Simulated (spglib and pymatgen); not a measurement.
BaLuCo$_{4}$O$_{7}$ structure problem

Space group P6₃mc (No. 186); a = b = 6.3394 Å, c = 10.3275 Å, α = β = 90.00°, γ = 120.00°

```
atom  site  symmetry       x       y       z
----  ----  --------  ------  ------  ------
Ba      2b       3m.  0.6667  0.3333  0.4819
Lu      2b       3m.  0.3333  0.6667  0.3752
Co      6c       .m.  0.3403  0.1701  0.1848
Co      2a       3m.  0.0000  0.0000  0.4400
O       6c       .m.  0.1697  0.3393  0.4987
O       2a       3m.  0.0000  0.0000  0.2401
O       6c       .m.  0.5053  0.0106  0.2583
```

Primitive lattice vectors (Å):
```
 6.3394   0.0000   0.0000
-3.1697   5.4901   0.0000
 0.0000   0.0000  10.3275
```

### Question
Compute the reciprocal basis b1, b2, b3 (a_i·b_j = 2π δ_ij).

### Answer
rows in 1/Å:
```
0.9911  0.5722  0.0000
0.0000  1.1445  0.0000
0.0000  0.0000  0.6084
```

Zone volume 0.6901 Å⁻³.

### Question
Reduce the Γ-centred 6×6×4 Monkhorst–Pack mesh by symmetry and time reversal: how many points are left?

### Answer
21 of 144.

### Question
Give a standard band path and its points in this reciprocal basis.

### Answer
Several could match; the one computed here: the path of Hinuma et al. (seekpath, lattice type hP2): Γ–M, M–K, K–Γ, Γ–A, A–L, L–H, H–A, L–M, H–K.

| point | k1 | k2 | k3 |
|---|---|---|---|
| Γ | 0.0000 | 0.0000 | 0.0000 |
| M | 0.5000 | 0.0000 | 0.0000 |
| K | 0.3333 | 0.3333 | 0.0000 |
| A | 0.0000 | 0.0000 | 0.5000 |
| L | 0.5000 | 0.0000 | 0.5000 |
| H | 0.3333 | 0.3333 | 0.5000 |

Coordinates from mp-16868 of the Materials Project (computed, not measured). Worked out with spglib and pymatgen to 0.01 Å.
